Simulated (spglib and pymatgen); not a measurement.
```cif
data_Mo3Pd12
_chemical_formula_sum 'Mo3 Pd12'
_space_group_name_H-M_alt 'R-3m :H'
_space_group_IT_number 166
_space_group_name_Hall '-R 3 2"'
_cell_length_a 2.79586
_cell_length_b 2.79586
_cell_length_c 34.26390
_cell_angle_alpha 90.000
_cell_angle_beta 90.000
_cell_angle_gamma 120.000
loop_
_atom_site_label
_atom_site_type_symbol
_atom_site_symmetry_multiplicity
_atom_site_Wyckoff_symbol
_atom_site_fract_x
_atom_site_fract_y
_atom_site_fract_z
_atom_site_occupancy
Mo1 Mo 3 a 0.00000 0.00000 0.00000 1
Pd1 Pd 6 c 0.00000 0.00000 0.39822 1
Pd2 Pd 6 c 0.00000 0.00000 0.20040 1
```

List the strongest reflections for Ag Kα radiation (λ = 0.560885 Å).

Simulated powder pattern, Ag Kα, λ = 0.560885 Å (kinematic, ideal powder, no thermal factors, no anomalous dispersion; the 30 strongest lines at most, above 1 %, up to 2θ = 30°):

| 2θ (°) | d (Å) | I/Imax (%) | hkl |
|---|---|---|---|
| 14.10 | 2.284 | 33 | (0 0 0 15) |
| 14.11 | 2.283 | 100 | (0 1 -1 5) |
| 16.31 | 1.977 | 66 | (1 0 -1 10) |
| 23.14 | 1.399 | 23 | (0 1 -1 20) |
| 23.15 | 1.398 | 23 | (1 1 -2 0) |
| 27.20 | 1.193 | 13 | (1 0 -1 25) |
| 27.21 | 1.192 | 41 | (1 1 -2 15)+(2 0 -2 5) |
| 28.43 | 1.142 | 3.8 | (0 0 0 30) |
| 28.44 | 1.141 | 12 | (0 2 -2 10) |

The structure is the DFT-relaxed one (GGA, GGA+U or r2SCAN) of Materials Project entry mp-1221442. Worked out with spglib and pymatgen to 0.01 Å.
